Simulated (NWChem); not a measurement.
Isomers of C4H6OS, each optimised at PBE0/def2-SVP with NWChem, gas phase unless a solvent is named. Flexible species stand in one conformer each, which need not be the lowest.  Relative energies count from the lowest isomer at each level and are electronic, without zero-point energy, on those geometries.

A: S1C(C)=COC1
B: C/C=C1/OCS1
C: C1SC(=C)CO1
D: O=C1CCCS1

### Question
Which isomer is lowest, and do the levels agree? Levels: PBE0/def2-SVP; PBE/def2-TZVP; B3LYP/def2-TZVP; CAM-B3LYP/def2-TZVP; BLYP/def2-TZVP; r2SCAN/def2-TZVP; M06-2X/def2-TZVP.

### Answer
All put D lowest.
```json
[
 {"quantity": "relative energy, PBE0/def2-SVP (kcal/mol)", "A": "31.9", "B": "45.6", "C": "35.4", "D": "0.0"},
 {"quantity": "relative energy, PBE/def2-TZVP (kcal/mol)", "A": "31.2", "B": "43.9", "C": "34.6", "D": "0.0"},
 {"quantity": "relative energy, B3LYP/def2-TZVP (kcal/mol)", "A": "29.8", "B": "43.0", "C": "32.7", "D": "0.0"},
 {"quantity": "relative energy, CAM-B3LYP/def2-TZVP (kcal/mol)", "A": "29.5", "B": "43.3", "C": "32.4", "D": "0.0"},
 {"quantity": "relative energy, BLYP/def2-TZVP (kcal/mol)", "A": "30.0", "B": "42.3", "C": "33.0", "D": "0.0"},
 {"quantity": "relative energy, r2SCAN/def2-TZVP (kcal/mol)", "A": "31.9", "B": "46.2", "C": "34.6", "D": "0.0"},
 {"quantity": "relative energy, M06-2X/def2-TZVP (kcal/mol)", "A": "28.1", "B": "42.2", "C": "30.6", "D": "0.0"}
]
```
